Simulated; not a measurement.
## Moving the knobs of a GW run on NaSrYWO6 (F-43m)

Aim: change settings of a G0W0 run on NaSrYWO6 (F-43m) and see what moves.

Calculated with an electronic-structure code; G0W0 on PBE, plane waves, PAW; PAW set soft_1.

## (1) Set-up

It takes space group F-43m (No. 216, cubic). Conventional cell: a = 8.344 Å, b = 8.344 Å, c = 8.344 Å, α = 90.00°, β = 90.00°, γ = 90.00°. Nearest to Na lie 12 O at 2.95 Å. Nearest to Sr lie 12 O at 2.95 Å. Nearest to Y lie 6 O at 2.23 Å. Nearest to W lie 6 O at 1.95 Å. Nearest to O lie 1 W at 1.95 Å and 1 Y at 2.23 Å and 2 Sr at 2.95 Å and 2 Na at 2.95 Å. Farther neighbours and most contacts between anions are not listed.

The cell and positions are those that the Materials Project relaxed with its own functionals (PBE, PBE+U or r2SCAN), kept fixed. Spin-orbit coupling is left out unless a step names it.

## (2) The base run: 2×2×2 mesh, 370 empty bands, screening to 108 eV, PAW set soft_1 files

Now the one-shot GW correction: screening in the RPA, then the self-energy of the levels asked for. This step takes PAW set soft_1 files.

The input, input.yaml:

```yaml
crystal:
  lattice:
    - [0.0, 4.17201834, 4.17201834]
    - [4.17201834, 0.0, 4.17201834]
    - [4.17201834, 4.17201834, 0.0]
  atoms:
    - { symbol: Na, position: [0.25, 0.25, 0.25] }
    - { symbol: Sr, position: [0.75, 0.75, 0.75] }
    - { symbol: "Y", position: [0.5, 0.5, 0.5] }
    - { symbol: W, position: [0.0, 0.0, 0.0] }
    - { symbol: O, position: [0.76666543, 0.23333457, 0.23333457] }
    - { symbol: O, position: [0.23333457, 0.76666543, 0.76666543] }
    - { symbol: O, position: [0.76666543, 0.76666543, 0.23333457] }
    - { symbol: O, position: [0.23333457, 0.23333457, 0.76666543] }
    - { symbol: O, position: [0.23333457, 0.76666543, 0.23333457] }
    - { symbol: O, position: [0.76666543, 0.23333457, 0.76666543] }
kpoints:
  mp_grid: { grid: [2, 2, 2] }
hamiltonian:
  xc: pbe
  pseudopotentials: { kind: paw, paw: { folder: soft_1 } }
scf:
  occupations: { method: fixed }
gw:
  n_empty_bands: 370
  ecut_chi: 108
  qp_bands: [v3, c3]
  qp_kpoints: band_edges
  screening: { model: contour_deformation }
```

Command:

```sh
$ dft run input.yaml --threads 2 --pin off --max-ram 92160MiB --backend cuda --events-out ev --progress --plain --runs-dir out --devices 1 --max-vram 13GiB
```

Numbers of over 12 decimals in the logs are rounded to 6 here.

The program printed:

```text
GPUs: using 1 of 1 available (devices: 1).
Engine: dft, x86_64-unknown-linux-gnu
Pseudopotentials: kind: paw
Pseudopotential: Na, paw, valence charge 9, recommended cutoff 420 eV (normal), soft_1/Na.paw
Pseudopotential: Sr, paw, valence charge 10, recommended cutoff 420 eV (normal), soft_1/Sr.paw
Pseudopotential: Y, paw, valence charge 11, recommended cutoff 420 eV (normal), soft_1/Y.paw
Pseudopotential: W, paw, valence charge 14, recommended cutoff 420 eV (normal), soft_1/W.paw
Pseudopotential: O, paw, valence charge 6, recommended cutoff 420 eV (normal), soft_1/O.paw
Functional definition: PBE
  parameter kappa = 0.804
  parameter beta = 0.066725
  exchange = pbe_x(kappa = kappa, mu = beta*pi^2/3)
  correlation = pbe_c(beta = beta)
device memory: the entry about to start is reckoned to put 1.9 GiB on a device that reports 48.0 GiB free (of which the cap on the GPU budget leaves the run 13.0 GiB)
GPU FFT provider: cuFFT
GPU libraries: cuBLAS 13.8.2, cuFFT 12.4.0, cuSOLVER 12.3.4
Crystal: 10 atoms, lattice volume = 145.234 Å³
Basis set: ecut = 420 eV, 2741 PW (Γ)
Bands: 50, of which v1, the nominal top of the filled ones, is band 40 counted from 1 (39 counted from 0)
Symmetry: 24 space group operations
Space group: F-43m (ITA 216), of the structure as read, at distance tolerance 5.3e-5 Å
k-points: 3 of 8
Non-local potential: Na, projectors of the file, l = 0: 3, l = 1: 2, l = 2: 1
Non-local potential: Sr, projectors of the file, l = 0: 3, l = 1: 2, l = 2: 2
Non-local potential: Y, projectors of the file, l = 0: 3, l = 1: 2, l = 2: 2, l = 3: 1
Non-local potential: W, projectors of the file, l = 0: 3, l = 1: 2, l = 2: 2, l = 3: 1
Non-local potential: O, projectors of the file, l = 0: 2, l = 1: 2, l = 2: 1
PAW form: soft (Blöchl's): semilocal exchange-correlation on the pseudo side does not see the compensation charge
PAW one-centre angular grid: Na, 110 points (default); XC on 64 Gauss nodes
PAW one-centre angular grid: Sr, 110 points (default); XC on 64 Gauss nodes
PAW one-centre angular grid: Y, 590 points (default); XC on 64 Gauss nodes
PAW one-centre angular grid: W, 590 points (default); XC on 64 Gauss nodes
PAW one-centre angular grid: O, 110 points (default); XC on 64 Gauss nodes
Initial density: superposition of atomic densities (chi_scale 0.1, normalization cell, long waves kept (reshape's long-wave potential 0.02 eV rms))
Initial wavefunctions: pseudopotential atomic-orbital guess
GPU buffer pool allocated for 64000 grid points (all kernels)
GPU transforms: local potential and band sums: pruned to the plane-wave sphere, on 40×40×40
Functional: x = pbe(κ = 0.804, μ = 0.219515), c = pbe(β = 0.066725)
[...]
NSCF: frozen V_eff on 1 k-points
device memory: the entry about to start is reckoned to put 0.8 GiB on a device that reports 51.6 GiB free (of which the cap on the GPU budget leaves the run 13.0 GiB)
NSCF: frozen V_eff on 1 k-points
SCF converged after 10 iterations
Free energy (F): -22681.591675 eV
Harris-Foulkes:  -22681.591675 eV  (|F-HF|=6.54e-9)
Internal energy: -22681.591675 eV  (E = F + TS)
E sigma→0 (E₀):  -22681.591675 eV
Fermi energy:    7.327018 eV
--- Per-component energies (eV) ---
  E_band       = -668.675620
  E_kinetic    = 2087.062513
  E_local      = -5855.422312  (includes V_loc(G=0)·N_el)
  E_nonlocal   = 824.004413
  E_hartree    = 2031.476889
  E_xc         = -1089.583223
  E_vxc        = -1189.526274  (∫ρ·V_xc dr)
  E_paw        = -15350.605641  (= ΣΔE_a)
  E_vpaw       = -597.758553  (= ΣTr[D̂ρ^β])
  E_aug_tail   = 0.004801  (compensation charges beyond the density's cutoff)
  E_ewald      = -5328.529115
  E_smearing   = -0.000000  (= −TS)
  E_closure    = 0.000000  (closes the sum)
  Σ components = -22681.591675   (vs F -22681.591675, Δ=0.00e0)
--- Band table (eV) ---
  k-point 0: bands = [... 36 lower, 6.7345, 7.3270, 7.3270, 7.3270, 9.7585, 9.7585, 9.7585, 11.4951, ... 6 higher]
  k-point 1: bands = [... 36 lower, 6.5771, 6.8213, 6.8213, 7.0222, 10.4829, 10.7250, 10.7250, 13.3678, ... 6 higher]
  k-point 2: bands = [... 36 lower, 6.1388, 6.6246, 6.6246, 7.2956, 9.7279, 11.1728, 11.1728, 13.6734, ... 6 higher]
--- G₀W₀: contour deformation, 6 samples at zero and on the imaginary axis and 1 off it, 8 q-points, 370 empty bands' worth ---
  eigenvalues of the whole cell's RPA ε∞ on this k-mesh (on a slab, of 1 + 4πα/V) = 5.2464, 5.2464, 5.2464; static W/v taken at q = 0 is 0.190609
  bands read: the sum over 410 bands ends inside a degenerate multiplet in 1 slot, whose members it reads at an even weight; the widest, k=0: bands 410 to 412 (counted from 1) at 1/3 each
  gw.qp_kpoints: band_edges: 3 of 3 stored k-points solved, in 1 pass; an edge of the gap read off the rows below is read off those points alone
    ik  band        ε_KS         Σx   Σc(E_QP)       V_xc       Z   E_QP_lin       E_QP  E_QP is
     0    38      7.3270   -25.8682     4.7662   -20.6766  0.7200     6.8978     6.9015  root
     0    39      7.3270   -25.8682     4.7662   -20.6766  0.7200     6.8978     6.9015  root
     0    40      7.3270   -25.8682     4.7662   -20.6766  0.7200     6.8978     6.9015  root
     0    41      9.7585   -13.1661    -4.3507   -18.3378  0.7789    10.5903    10.5794  root
     0    42      9.7585   -13.1661    -4.3507   -18.3378  0.7789    10.5903    10.5794  root
     0    43      9.7585   -13.1661    -4.3507   -18.3378  0.7789    10.5903    10.5794  root
     1    38      6.8213   -25.0893     4.7921   -19.7853  0.7174     6.3034     6.3094  root
     1    39      6.8213   -25.0893     4.7921   -19.7853  0.7174     6.3034     6.3094  root
[...]
2    40      7.2956   -25.7785     4.7543   -20.5945  0.7200     6.8621     6.8660  root
     2    41      9.7279   -13.1303    -4.4941   -18.4399  0.7797    10.5545    10.5435  root
     2    42     11.1728   -16.8441    -4.3592   -22.2735  0.7470    12.2659    12.2429  root
     2    43     11.1728   -16.8441    -4.3592   -22.2735  0.7470    12.2659    12.2429  root
```

The job ended after 6.6 s (1 × NVIDIA H100 80GB HBM3 (shared by 6 runs) with 2 threads of AMD EPYC 7R13 (Zen 3), shared host; peak memory 1.2 GiB).

This step gave:

| Item | Value |
| --- | --- |
| bands summed | 410 |
| RPA ε∞ on this mesh (eigenvalues) | 5.246, 5.246, 5.246 |
| plane waves in the screening matrix | 339 |
| q-points in the mesh | 8 |
| G0W0 gap on the mesh | 3.642 eV |
| k of the valence top | 0, 0, 0 |
| k of the conduction bottom | 0, -0.5, -0.5 |
| starting gap on the mesh | 2.401 eV |
| Z at the valence top | 0.7200 |
| Z at the conduction bottom | 0.7797 |
| least direct G0W0 gap on the computed points | 3.678 eV |

The gap on the mesh goes from 2.40 eV to 3.64 eV, a correction of +1.24 eV. Between the two edge states, bare exchange in place of the xc potential would open the gap by 10.50 eV, and correlation takes back 9.26 eV.

## (3) Variant: plasmon pole at a typed frequency

Changes to input.yaml since step 2:

```diff
@@ -24,6 +24,7 @@
 gw:
-  n_empty_bands: 370
-  ecut_chi: 108
+  n_empty_bands: 329
+  ecut_chi: 100
   qp_bands: [v3, c3]
   qp_kpoints: band_edges
-  screening: { model: contour_deformation }
+  screening: { model: godby_needs }
+  plasmon_pole_fit_frequency: 40
```

The program printed:

```text
GPUs: using 1 of 1 available (devices: 1).
[...]
GPU FFT provider: cuFFT
GPU libraries: cuBLAS 13.8.2, cuFFT 12.4.0, cuSOLVER 12.3.4
Crystal: 10 atoms, lattice volume = 145.234 Å³
Basis set: ecut = 420 eV, 2741 PW (Γ)
Bands: 50, of which v1, the nominal top of the filled ones, is band 40 counted from 1 (39 counted from 0)
[... 1 set-up line left out ...]
[...]
k-points: 3 of 8
[...]
GPU buffer pool allocated for 64000 grid points (all kernels)
[...]
SCF iter   1: F=—  HF=-22688.084966 eV  |F-HF|=—  |Δ(HF+E_count)|=         —  Δρ=8.70e-2  dr2=2.56e1  ethr=3.10e-3  ⟨swp⟩=5.7  Hψ=531  notcnv=0  defer=21
[...]
SCF iter  10: F=-22681.591675 eV  HF=-22681.591675 eV  |F-HF|=6.54e-9  |Δ(HF+E_count)|=   1.81e-7  Δρ=3.72e-6  dr2=4.04e-8  ethr=1.25e-10  ⟨swp⟩=13.0  Hψ=758  notcnv=0
SCF 1 converged in 10 iterations: F = -22681.591675 eV  dr2 = 4.04e-8
[...]
NSCF: frozen V_eff on 3 k-points
[...]
G₀W₀ screening: q 1/3
[... further progress lines ...]
[...]
SCF converged after 10 iterations
Free energy (F): -22681.591675 eV
[...]
Internal energy: -22681.591675 eV  (E = F + TS)
E sigma→0 (E₀):  -22681.591675 eV
Fermi energy:    7.327018 eV
[...]
--- Band table (eV) ---
  k-point 0: bands = [... 36 lower, 6.7345, 7.3270, 7.3270, 7.3270, 9.7585, 9.7585, 9.7585, 11.4951, ... 6 higher]
  k-point 1: bands = [... 36 lower, 6.5771, 6.8213, 6.8213, 7.0222, 10.4829, 10.7250, 10.7250, 13.3678, ... 6 higher]
  k-point 2: bands = [... 36 lower, 6.1388, 6.6246, 6.6246, 7.2956, 9.7279, 11.1728, 11.1728, 13.6734, ... 6 higher]
--- G₀W₀: ω_p = 40.0000 eV, 8 q-points, 329 empty bands' worth ---
[...]
GN-PPA: 213998/901349 pairs with Re ω̃² < 0 across q-mesh
[...]
0    38      7.3270   -25.8682     4.8045   -20.6766  0.7804     6.9392     6.9399  root
     0    39      7.3270   -25.8682     4.8045   -20.6766  0.7804     6.9392     6.9399  root
     0    40      7.3270   -25.8682     4.8045   -20.6766  0.7804     6.9392     6.9399  root
     0    41      9.7585   -13.1661    -4.2661   -18.3378  0.8267    10.6668    10.6640  root
     0    42      9.7585   -13.1661    -4.2661   -18.3378  0.8267    10.6668    10.6640  root
     0    43      9.7585   -13.1661    -4.2661   -18.3378  0.8267    10.6668    10.6640  root
     1    38      6.8213   -25.0893     4.7902   -19.7853  0.7834     6.3062     6.3074  root
     1    39      6.8213   -25.0893     4.7902   -19.7853  0.7834     6.3062     6.3074  root
[...]
2    40      7.2956   -25.7785     4.7901   -20.5945  0.7808     6.9010     6.9017  root
     2    41      9.7279   -13.1303    -4.4127   -18.4399  0.8277    10.6277    10.6249  root
     2    42     11.1728   -16.8441    -4.1269   -22.2735  0.8088    12.4801    12.4753  root
     2    43     11.1728   -16.8441    -4.1269   -22.2735  0.8088    12.4801    12.4753  root
```

It took 5.9 s on 1 × NVIDIA H100 80GB HBM3 (shared by 6 runs) with 2 threads; peak memory 1.2 GiB; 8 s of CPU time.

The G0W0 gap on the mesh is 3.685 eV.

Against the base:

| setting | base | variant |
| --- | --- | --- |
| empty bands | 370 | 329 |
| screening cutoff (eV) | 108 | 100 |
| frequency model | contour deformation | plasmon pole |
| plasmon pole fit frequency | - | 40 |

| quantity | variant | base |
| --- | --- | --- |
| starting gap on the mesh | 2.401 | 2.401 |
| G0W0 gap on the mesh | 3.685 | 3.642 |
| least direct G0W0 gap on the computed points | 3.723 | 3.678 |
| Z at the valence top | 0.780 | 0.720 |
| Z at the conduction bottom | 0.828 | 0.780 |

## (4) Variant: fewer bands

Changes to input.yaml since step 3:

```diff
@@ -24,7 +24,6 @@
 gw:
-  n_empty_bands: 329
-  ecut_chi: 100
+  n_empty_bands: 109
+  ecut_chi: 60
   qp_bands: [v3, c3]
   qp_kpoints: band_edges
-  screening: { model: godby_needs }
-  plasmon_pole_fit_frequency: 40
+  screening: { model: contour_deformation }
```

The program printed:

```text
GPUs: using 1 of 1 available (devices: 1).
[...]
GPU FFT provider: cuFFT
GPU libraries: cuBLAS 13.8.2, cuFFT 12.4.0, cuSOLVER 12.3.4
Crystal: 10 atoms, lattice volume = 145.234 Å³
Basis set: ecut = 420 eV, 2741 PW (Γ)
Bands: 50, of which v1, the nominal top of the filled ones, is band 40 counted from 1 (39 counted from 0)
[... 1 set-up line left out ...]
[...]
k-points: 3 of 8
[...]
GPU buffer pool allocated for 64000 grid points (all kernels)
[...]
SCF iter   1: F=—  HF=-22688.084966 eV  |F-HF|=—  |Δ(HF+E_count)|=         —  Δρ=8.70e-2  dr2=2.56e1  ethr=3.10e-3  ⟨swp⟩=5.7  Hψ=531  notcnv=0  defer=21
[...]
SCF iter  10: F=-22681.591675 eV  HF=-22681.591675 eV  |F-HF|=6.54e-9  |Δ(HF+E_count)|=   1.81e-7  Δρ=3.72e-6  dr2=4.04e-8  ethr=1.25e-10  ⟨swp⟩=13.0  Hψ=758  notcnv=0
SCF 1 converged in 10 iterations: F = -22681.591675 eV  dr2 = 4.04e-8
[...]
G₀W₀ screening: q 1/3
[... further progress lines ...]
[...]
SCF converged after 10 iterations
Free energy (F): -22681.591675 eV
[...]
Internal energy: -22681.591675 eV  (E = F + TS)
E sigma→0 (E₀):  -22681.591675 eV
Fermi energy:    7.327018 eV
[...]
--- Band table (eV) ---
  k-point 0: bands = [... 36 lower, 6.7345, 7.3270, 7.3270, 7.3270, 9.7585, 9.7585, 9.7585, 11.4951, ... 6 higher]
  k-point 1: bands = [... 36 lower, 6.5771, 6.8213, 6.8213, 7.0222, 10.4829, 10.7250, 10.7250, 13.3678, ... 6 higher]
  k-point 2: bands = [... 36 lower, 6.1388, 6.6246, 6.6246, 7.2956, 9.7279, 11.1728, 11.1728, 13.6734, ... 6 higher]
[...]
0    38      7.3270   -25.8682     5.0618   -20.6766  0.7265     7.1968     7.1971  root
     0    39      7.3270   -25.8682     5.0618   -20.6766  0.7265     7.1968     7.1971  root
     0    40      7.3270   -25.8682     5.0618   -20.6766  0.7265     7.1968     7.1971  root
     0    41      9.7585   -13.1661    -3.9133   -18.3378  0.7840    11.0452    11.0168  root
     0    42      9.7585   -13.1661    -3.9133   -18.3378  0.7840    11.0452    11.0168  root
     0    43      9.7585   -13.1661    -3.9133   -18.3378  0.7840    11.0452    11.0168  root
     1    38      6.8213   -25.0893     5.0693   -19.7853  0.7234     6.5854     6.5866  root
     1    39      6.8213   -25.0893     5.0693   -19.7853  0.7234     6.5854     6.5866  root
[...]
2    40      7.2956   -25.7785     5.0484   -20.5945  0.7265     7.1596     7.1600  root
     2    41      9.7279   -13.1303    -4.0493   -18.4399  0.7847    11.0172    10.9883  root
     2    42     11.1728   -16.8441    -3.9013   -22.2735  0.7541    12.7534    12.7009  root
     2    43     11.1728   -16.8441    -3.9013   -22.2735  0.7541    12.7534    12.7009  root
```

Wall time 4.8 s (1 × NVIDIA H100 80GB HBM3 (shared by 6 runs) with 2 threads); peak memory 1.1 GiB; 5.8 s of CPU time.

Against the base:

| setting | base | variant |
| --- | --- | --- |
| empty bands | 370 | 109 |
| screening cutoff (eV) | 108 | 60 |

| quantity | variant | base |
| --- | --- | --- |
| starting gap on the mesh | 2.401 | 2.401 |
| G0W0 gap on the mesh | 3.791 | 3.642 |
| least direct G0W0 gap on the computed points | 3.820 | 3.678 |
| Z at the valence top | 0.727 | 0.720 |
| Z at the conduction bottom | 0.785 | 0.780 |

## (5) Results

```
base                              : 3.64 eV, 6.6 s
plasmon pole at a typed frequency : 3.69 eV, 5.9 s
fewer bands                       : 3.79 eV, 4.8 s
```

What this shows: Plasmon pole at a typed frequency: the gap moves by +0.04 eV. The variant differs from the base in empty bands, screening cutoff, frequency model and plasmon pole fit frequency together, so the change can't be laid to one of them. Fewer bands: the gap moves by +0.15 eV; such settings are too crude to quote. The variant differs from the base in empty bands and screening cutoff together, so the change can't be laid to one of them. All runs here use a coarse mesh and modest cutoffs; they test settings and are not final values. The 2×2×2 mesh is coarse for this cell (its supercell is 12 Å along the shortest edge). The RPA ε∞ on it, from the PBE start, is 5.25; such meshes misread the long-range screening, most where the gap is narrow. The many-body steps are scalar-relativistic: spin-orbit coupling is not in them.

[Paths, hosts, dates, memory and timing lines, banners, echoed tables and standing remarks are left out of the program output.]

[Logs are printed without paths, hosts, clocks, repeated set-up lines and the standing remarks that a program may print on its own settings, such as how far it seeks lower states.]

[Runs of the session that timed out or met a known fault of the program may be left out.]

[Cells called generated may have been cut or substituted from an entry of the Crystallography Open Database or the Materials Project.]

[Hosts, paths, dates, database ids (printed as entryN), source tags and the programs' standing remarks are cut or masked in the printed files.]
